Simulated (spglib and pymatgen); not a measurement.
NbCu$_{3}$Te$_{4}$: a form to analyse

Space group P-43m (No. 215); a = b = c = 5.972 Å, α = β = γ = 90.00°

```tsv
atom	site	symmetry	x	y	z
Nb	1a	-43m	0.0000	0.0000	0.0000
Cu	3d	-42.m	0.0000	0.0000	0.5000
Te	4e	.3m	0.2565	0.2565	0.2565
```

**Question.** List the spots of the zero-order Laue zone for the beam along [100].

**Answer.** one of each Friedel pair, out to 0.50 1/Å (kinematic intensities, thin crystal, no double diffraction; above 0.5 % of the strongest):

```json
[
 {"hkl": "010", "g (1/Å)": "0.167", "d (Å)": "5.972", "I (%)": "12"},
 {"hkl": "001", "g (1/Å)": "0.167", "d (Å)": "5.972", "I (%)": "12"},
 {"hkl": "011", "g (1/Å)": "0.237", "d (Å)": "4.223", "I (%)": "0.9"},
 {"hkl": "0 1 -1", "g (1/Å)": "0.237", "d (Å)": "4.223", "I (%)": "0.9"},
 {"hkl": "020", "g (1/Å)": "0.335", "d (Å)": "2.986", "I (%)": "11"},
 {"hkl": "002", "g (1/Å)": "0.335", "d (Å)": "2.986", "I (%)": "11"},
 {"hkl": "021", "g (1/Å)": "0.374", "d (Å)": "2.671", "I (%)": "8.3"},
 {"hkl": "0 2 -1", "g (1/Å)": "0.374", "d (Å)": "2.671", "I (%)": "8.3"},
 {"hkl": "012", "g (1/Å)": "0.374", "d (Å)": "2.671", "I (%)": "8.3"},
 {"hkl": "0 1 -2", "g (1/Å)": "0.374", "d (Å)": "2.671", "I (%)": "8.3"},
 {"hkl": "022", "g (1/Å)": "0.474", "d (Å)": "2.111", "I (%)": "100"},
 {"hkl": "0 2 -2", "g (1/Å)": "0.474", "d (Å)": "2.111", "I (%)": "100"},
 {"hkl": "030", "g (1/Å)": "0.502", "d (Å)": "1.991", "I (%)": "7.6"},
 {"hkl": "003", "g (1/Å)": "0.502", "d (Å)": "1.991", "I (%)": "7.6"}
]
```

Coordinates from mp-991676 of the Materials Project (computed, not measured). Analysis: spglib and pymatgen, 0.01 Å.
